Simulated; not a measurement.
A self-consistent single point of a (001) slab of SnO (parent structure as set up here; 6 atoms in the cell) with the program.

Computed with PBE (plane waves, PAW).

```
SnO
1.0
    3.56712     0.00000     0.00000
   -1.78356     3.08921     0.00000
    0.00000     0.00000    20.81000
Sn O
3 3
Direct
  0.71980   0.00000   0.53273
  0.00000   0.71980   0.40183
  0.28020   0.28020   0.66362
  0.48890   0.00000   0.33638
  0.00000   0.48890   0.59817
  0.51110   0.51110   0.46727
```

Reference input (self-consistent single point, DFT, PBE, plane waves, default PAW files): basis.ecutwfc = 420 eV; kpoints.mp_grid.grid = 6 6 1; hamiltonian.xc = pbe; hamiltonian.pseudopotentials = {kind: paw} (the program's default PAW files); scf.occupations.method = cold; scf.occupations.width = 0.136 eV; efield.axis = 3; efield.dipole_correction = true. This run's input differs from it in these lines:

Input for the program:
```diff
@@ -17,3 +17,3 @@
   mp_grid:
-    grid: [6, 6, 1]
+    grid: [7, 7, 1]
 hamiltonian:
@@ -28,3 +28,3 @@
     method: cold
-    width: 0.136
+    width: 0.3
 output:
```

Output, abridged:

```
SCF iter   1: F=—  HF=-19769.271989 eV  |F-HF|=—  |Δ(HF+E_count)|=         —  Δρ=7.60e-3  dr2=5.37e-1  ethr=1.77e-3  p=0.227 e·Å  D=1.79e-1 V/Å  ΔV_dip=-3.72 eV  dr2_dipole=1.66e-1  V_vac-E_F(+/−)=3.70/7.42 eV  ⟨swp⟩=8.4  Hψ=4146  notcnv=0
all-band conjugate gradients solve this SCF's bands
efield: sawtooth ramp at fractional position 0.9500 (placed from the atoms, in the widest stretch of the axis that holds none …
   [... lines left out ...]
SCF iter   7: F=—  HF=-19769.241582 eV  |F-HF|=—  |Δ(HF+E_count)|=   9.06e-5  S|Δr|=    0.00e0  Δρ=1.51e-5  dr2=1.12e-6  ethr=1.98e-8  p=0.217 e·Å  D=1.71e-1 V/Å  ΔV_dip=-3.56 eV  dr2_dipole=1.55e-10  V_vac-E_F(+/−)=3.65/7.21 eV  ⟨swp⟩=2.5  Hψ=1664  notcnv=0
SCF iter   8: F=-19769.241584 eV  HF=-19769.241584 eV  |F-HF|=1.48e-7  |Δ(HF+E_count)|=   1.36e-6  S|Δr|=    0.00e0  Δρ=4.94e-6  dr2=9.44e-8  ethr=1.67e-10  p=0.217 e·Å  D=1.71e-1 V/Å  ΔV_dip=-3.56 eV  dr2_dipole=2.02e-9  V_vac-E_F(+/−)=3.65/7.21 eV [...]
SCF 1 converged in 8 iterations: F = -19769.241584 eV  dr2 = 9.44e-8
Stability not checked (fill_not_monotonic)
Free energy (F): -19769.241584 eV
Internal energy: -19769.227756 eV  (E = F + TS)
E sigma→0 (E₀):  -19769.236974 eV
Entropy (-TS):   -0.013828 eV (-2.305 meV/atom)
Fermi energy:    1.599132 eV
Dipole field:    D = 0.171149 V/Å  (p = 0.216895 e·Å, saw-weighted, corrected)
Work function:   Φ+ = 3.6494 eV   Φ− = 7.2110 eV
Levels:          The Fermi level and band energies are counted from a zero that moves with the ramp; work functions are not
--- Forces (eV/Å), atoms counted from 1 ---
  atom   1  Sn    -0.71121420     0.07938715     0.08583399
  atom   2  Sn     0.64696017    -0.08101277    -3.65444025
  atom   3  Sn     0.97075207    -0.28923170     1.90108121
  atom   4  O      0.65824389     0.53193608     1.95582204
  atom   5  O     -0.62234754     2.32441442     0.85038779
  atom   6  O     -0.94239342    -2.56555081    -1.13871670
```

The run converged in 8 iterations. Against the reference run the free energy rises by 1.1 meV/atom and the largest force goes from 3.646 to 3.712 eV/Å.

The starting cell was generated: these elements placed on a structure prototype, without a prior relaxation; it need not be a known phase or ordering of this composition. The slab is cut from that crystal, and its faces are unrelaxed. Spin polarisation is off, though cut faces can carry moments; the slab shows no gap. Forces in this geometry exceed 1 eV/Å.
